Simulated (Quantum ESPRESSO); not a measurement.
## CrTe: parallel and opposed starts

A self-consistent run ends on one state, which hangs on the start. Several orders of CrTe are started in Quantum ESPRESSO and their energies compared.

Program: Quantum ESPRESSO 7.5. Level of theory: LDA with U = 3.5 eV on Cr d (ortho-atomic projectors); plane waves with GBRV 1.5 LDA potentials, no spin-orbit coupling. Results are calculated unless marked as measured.

## 1. The starting structure

The structure is hexagonal, space group P6_3/mmc (No. 194). The conventional cell has a = 3.981 Å, b = 3.981 Å, c = 6.211 Å, α = 90.00°, β = 90.00°, γ = 120.00°. Nearest to Cr lie 6 Te at 2.77 Å and 2 Cr at 3.11 Å. Nearest to Te lie 6 Cr at 2.77 Å. Farther neighbours and most contacts between anions are not listed.

The cell comes from the Crystallography Open Database.

## 2. Run 1 (ferro ++)

The signs are those of the starting moments on the seeded atoms, the atoms that are given a moment.

pw.in reads:

```
&CONTROL
  calculation = 'scf'
  prefix = 'pwscf'
  outdir = './tmp'
  pseudo_dir = './pseudo'
  disk_io = 'nowf'
/
&SYSTEM
  ibrav = 0
  nat = 4
  ntyp = 2
  ecutwfc = 40
  ecutrho = 280
  nbnd = 31
  occupations = 'smearing'
  smearing = 'fd'
  degauss = 0.00367493
  nspin = 2
  starting_magnetization(1) = 0.2143
  starting_magnetization(2) = 0
/
&ELECTRONS
  conv_thr = 8d-09
  electron_maxstep = 150
  mixing_beta = 0.3
/
ATOMIC_SPECIES
Cr     51.9961 cr_lda_v1.5.uspp.F.UPF
Te    127.6000 te_lda_v1.uspp.F.UPF
CELL_PARAMETERS angstrom
   3.9810000000    0.0000000000    0.0000000000
  -1.9905000000    3.4476471325    0.0000000000
   0.0000000000    0.0000000000    6.2110000000
ATOMIC_POSITIONS crystal
Cr      0.0000000000    0.0000000000    0.0000000000
Cr      0.0000000000    0.0000000000    0.5000000000
Te      0.3333333333    0.6666666667    0.2500000000
Te      0.6666666667    0.3333333333    0.7500000000
K_POINTS automatic
6 6 6 0 0 0
HUBBARD {ortho-atomic}
U Cr-3d 3.5000
```

Started as:

```bash
$ OMP_NUM_THREADS=1 mpirun -n 4 pw.x -nk 4 -in pw.in > pw.out
```

The log of the run:

```text
Program PWSCF v.7.5 starts

     Message from routine setup:
     using ibrav=0 with symmetry is DISCOURAGED, use correct ibrav instead

     K-points division:     npool     =       4
     Subspace diagonalization in iterative solution of the eigenvalue problem:

     G-vector sticks info
     --------------------
     sticks:   dense  smooth     PW     G-vecs:    dense   smooth      PW
     Sum        1099     637    187                45405    19643    3283

     Using Slab Decomposition

     bravais-lattice index     =            0
     lattice parameter (alat)  =       7.5230  a.u.
     unit-cell volume          =     575.2718 (a.u.)^3
     number of atoms/cell      =            4
     number of atomic types    =            2
     number of electrons       =        40.00
     number of Kohn-Sham states=           31
     kinetic-energy cutoff     =      40.0000  Ry
     charge density cutoff     =     280.0000  Ry
     scf convergence threshold =      8.0E-09
     mixing beta               =       0.3000
     number of iterations used =            8  plain     mixing
     Exchange-correlation= SLA  PZ   NOGX NOGC
                           (   1   1   0   0   0   0   0)
     Hubbard projectors: ortho-atomic
     Hubbard parameters of DFT+U (Dudarev formulation) in eV:
     U(Cr-3d) =  3.5000

     Internal variables: lda_plus_u =T, lda_plus_u_kind = 0

     Internal variables: orbital_resolved =F, hub_pot_fix =F, apply_U = F

     celldm(1)=   7.523000  celldm(2)=   0.000000  celldm(3)=   0.000000
     celldm(4)=   0.000000  celldm(5)=   0.000000  celldm(6)=   0.000000

     crystal axes: (cart. coord. in units of alat)
               a(1) = (   1.000000   0.000000   0.000000 )
               a(2) = (  -0.500000   0.866025   0.000000 )
               a(3) = (   0.000000   0.000000   1.560161 )

     reciprocal axes: (cart. coord. in units 2 pi/alat)
               b(1) = (  1.000000  0.577350 -0.000000 )
               b(2) = (  0.000000  1.154701  0.000000 )
               b(3) = (  0.000000 -0.000000  0.640960 )

     PseudoPot. # 1 for Cr read from file:
     cr_lda_v1.5.uspp.F.UPF
     Pseudo is Ultrasoft + core correction, Zval = 14.0
     Generated by new atomic code, or converted to UPF format
     Using radial grid of  857 points,  6 beta functions with:
                l(1) =   0
                l(2) =   0
                l(3) =   1
                l(4) =   1
                l(5) =   2
                l(6) =   2
     Q(r) pseudized with  8 coefficients,  rinner =    0.950   0.950   0.950
                                                       0.950   0.950

     PseudoPot. # 2 for Te read from file:
     te_lda_v1.uspp.F.UPF
     Pseudo is Ultrasoft + core correction, Zval =  6.0
     Generated by new atomic code, or converted to UPF format
     Using radial grid of  891 points,  5 beta functions with:
                l(1) =   0
                l(2) =   0
                l(3) =   1
                l(4) =   1
                l(5) =   2
     Q(r) pseudized with  6 coefficients,  rinner =    1.800   1.800   1.800
                                                       1.800   1.800

     atomic species   valence    mass     pseudopotential
     Cr               14.00    51.99610     Cr( 1.00)
     Te                6.00   127.60000     Te( 1.00)

     Starting magnetic structure
     atomic species   magnetization
     Cr              0.214
     Te              0.000

     24 Sym. Ops., with inversion, found (12 have fractional translation)

   Cartesian axes

     site n.     atom                  positions (alat units)
         1        Cr     tau(   1) = (   0.0000000   0.0000000   0.0000000  )
         2        Cr     tau(   2) = (   0.0000000   0.0000000   0.7800804  )
         3        Te     tau(   3) = (  -0.0000000   0.5773503   0.3900402  )
         4        Te     tau(   4) = (   0.5000000   0.2886751   1.1701206  )

     number of k points=    28  Fermi-Dirac smearing, width (Ry)=  0.0037
                       cart. coord. in units 2pi/alat
        k(    1) = (   0.0000000   0.0000000   0.0000000), wk =   0.0046296
        k(    2) = (   0.0000000   0.0000000   0.1068266), wk =   0.0092593
        k(    3) = (   0.0000000   0.0000000   0.2136532), wk =   0.0092593
        k(    4) = (   0.0000000   0.0000000  -0.3204798), wk =   0.0046296
        k(    5) = (   0.0000000   0.1924501   0.0000000), wk =   0.0277778
        [... 23 further k-points ...]

     Dense  grid:    45405 G-vectors     FFT dimensions: (  45,  45,  64)

     Smooth grid:    19643 G-vectors     FFT dimensions: (  32,  32,  48)

     Check: negative core charge=   -0.000002
     Generating pointlists ...
     new r_m :   0.2874 (alat units)  2.1622 (a.u.) for type    1
     new r_m :   0.2874 (alat units)  2.1622 (a.u.) for type    2

     Initial potential from superposition of free atoms

     starting charge      37.9996, renormalised to      40.0000

     negative rho (up, down):  1.331E-03 8.575E-04

     STARTING HUBBARD OCCUPATIONS:

     =================== HUBBARD OCCUPATIONS ===================
     ------------------------ ATOM    1 ------------------------
     Tr[ns(  1)] (up, down, total) =   3.40000  0.00000  3.40000
     Atomic magnetic moment for atom   1 =   3.40000
     [... lines left out ...]
     ------------------------ ATOM    2 ------------------------
     Tr[ns(  2)] (up, down, total) =   3.40000  0.00000  3.40000
     Atomic magnetic moment for atom   2 =   3.40000
     [... lines left out ...]
     Number of occupied Hubbard levels =    6.8000

     Atomic wfc used for Hubbard projectors are orthogonalized

     Starting wfcs are   28 randomized atomic wfcs +    3 random wfcs

     Self-consistent Calculation

     iteration #  1     ecut=    40.00 Ry     beta= 0.30
     Davidson diagonalization with overlap
     ethr =  1.00E-02,  avg # of iterations =  5.4

     =================== HUBBARD OCCUPATIONS ===================
     ------------------------ ATOM    1 ------------------------
     Tr[ns(  1)] (up, down, total) =   3.63203  0.30586  3.93789
     Atomic magnetic moment for atom   1 =   3.32616
     [... lines left out ...]
     ------------------------ ATOM    2 ------------------------
     Tr[ns(  2)] (up, down, total) =   3.63203  0.30586  3.93789
     Atomic magnetic moment for atom   2 =   3.32616
     [... lines left out ...]
     Number of occupied Hubbard levels =    7.8758

     negative rho (up, down):  8.030E-04 1.564E-03

     total energy              =    -403.26386413 Ry
     estimated scf accuracy    <       1.66125798 Ry

     total magnetization       =     7.05 Bohr mag/cell
     absolute magnetization    =     7.15 Bohr mag/cell

     iteration #  2     ecut=    40.00 Ry     beta= 0.30
     Davidson diagonalization with overlap
     ethr =  4.15E-03,  avg # of iterations =  2.4

     negative rho (up, down):  1.443E-04 1.905E-03

     total energy              =    -403.69630393 Ry
     estimated scf accuracy    <       0.36525058 Ry

     total magnetization       =     7.81 Bohr mag/cell
     absolute magnetization    =     8.38 Bohr mag/cell

     iteration #  3     ecut=    40.00 Ry     beta= 0.30
     Davidson diagonalization with overlap
     ethr =  9.13E-04,  avg # of iterations =  1.5

     negative rho (up, down):  0.000E+00 4.293E-03

     total energy              =    -403.75163544 Ry
     estimated scf accuracy    <       0.05503660 Ry

     total magnetization       =     7.90 Bohr mag/cell
     absolute magnetization    =     8.38 Bohr mag/cell

     [... further iterations left out ...]

     iteration #  8     ecut=    40.00 Ry     beta= 0.30
     Davidson diagonalization with overlap
     ethr =  1.36E-07,  avg # of iterations =  1.5

     negative rho (up, down):  0.000E+00 9.230E-03

     total energy              =    -403.76763582 Ry
     estimated scf accuracy    <       0.00000089 Ry

     total magnetization       =     8.00 Bohr mag/cell
     absolute magnetization    =     8.79 Bohr mag/cell

     iteration #  9     ecut=    40.00 Ry     beta= 0.30
     Davidson diagonalization with overlap
     ethr =  2.21E-09,  avg # of iterations =  4.2

     negative rho (up, down):  0.000E+00 9.223E-03

     total energy              =    -403.76763636 Ry
     estimated scf accuracy    <       0.00000047 Ry

     total magnetization       =     8.00 Bohr mag/cell
     absolute magnetization    =     8.79 Bohr mag/cell

     iteration # 10     ecut=    40.00 Ry     beta= 0.30
     Davidson diagonalization with overlap
     ethr =  1.19E-09,  avg # of iterations =  2.0

     negative rho (up, down):  0.000E+00 9.221E-03

     total energy              =    -403.76763642 Ry
     estimated scf accuracy    <       0.00000001 Ry

     total magnetization       =     8.00 Bohr mag/cell
     absolute magnetization    =     8.79 Bohr mag/cell

     iteration # 11     ecut=    40.00 Ry     beta= 0.30
     Davidson diagonalization with overlap
     ethr =  3.01E-11,  avg # of iterations =  3.2

     negative rho (up, down):  0.000E+00 9.222E-03

     Magnetic moment per site  (integrated on atomic sphere of radius R)
     atom   1 (R=0.287)  charge= 12.6513  magn=  3.8309
     atom   2 (R=0.287)  charge= 12.6513  magn=  3.8309
     atom   3 (R=0.287)  charge=  3.4694  magn= -0.1585
     atom   4 (R=0.287)  charge=  3.4694  magn= -0.1585

     End of self-consistent calculation

     =================== HUBBARD OCCUPATIONS ===================
     ------------------------ ATOM    1 ------------------------
     Tr[ns(  1)] (up, down, total) =   4.41861  0.26005  4.67866
     Atomic magnetic moment for atom   1 =   4.15857
     [... lines left out ...]
     ------------------------ ATOM    2 ------------------------
     Tr[ns(  2)] (up, down, total) =   4.41861  0.26005  4.67866
     Atomic magnetic moment for atom   2 =   4.15857
     [... lines left out ...]
     Number of occupied Hubbard levels =    9.3573

     [... lines left out ...]
     the Fermi energy is    10.7275 ev

!    total energy              =    -403.76763642 Ry
     estimated scf accuracy    <          3.5E-09 Ry
     smearing contrib. (-TS)   =      -0.00093728 Ry
     internal energy E=F+TS    =    -403.76669914 Ry

     The total energy is F=E-TS. E is the sum of the following terms:
     one-electron contribution =    -221.85386932 Ry
     hartree contribution      =     126.73226241 Ry
     xc contribution           =     -73.97240101 Ry
     ewald contribution        =    -234.85746225 Ry
     Hubbard energy            =       0.18477103 Ry

     total magnetization       =     8.00 Bohr mag/cell
     absolute magnetization    =     8.79 Bohr mag/cell

     convergence has been achieved in  11 iterations

=------------------------------------------------------------------------------=
   JOB DONE.
=------------------------------------------------------------------------------=
```

Elapsed: 14 s, on 4 MPI ranks of Intel Xeon Platinum 8375C at 2.90GHz (Ice Lake), shared host; peak memory 0.56 GiB.

Spin moment in the atom's sphere by atom:

| atom | spin moment in the atom's sphere (μB) |
| --- | --- |
| Cr1 | 3.83 |
| Cr2 | 3.83 |
| Te3 | -0.16 |
| Te4 | -0.16 |

This step gave:

```yaml
smearing_term_ts: 0.01275 eV
magnetization: 8 μB
absolute_magnetization: 8.79 μB
final_state: ferromagnetic
```

[end of part 1 of 2]

[Logs and program files are shortened in this print: banners, set-up blocks, solver, clock and traceback lines can be left out without a mark of their own.]

[Logs are printed without paths, hosts, clocks, repeated set-up lines and the standing remarks that a program may print on its own settings, such as how far it seeks lower states.]

[Hosts, paths, dates, database ids (printed as entryN), source tags and the programs' standing remarks are cut or masked in the printed files.]

[Where a cell is said to come from a database of computed structures, the database is the Materials Project.]
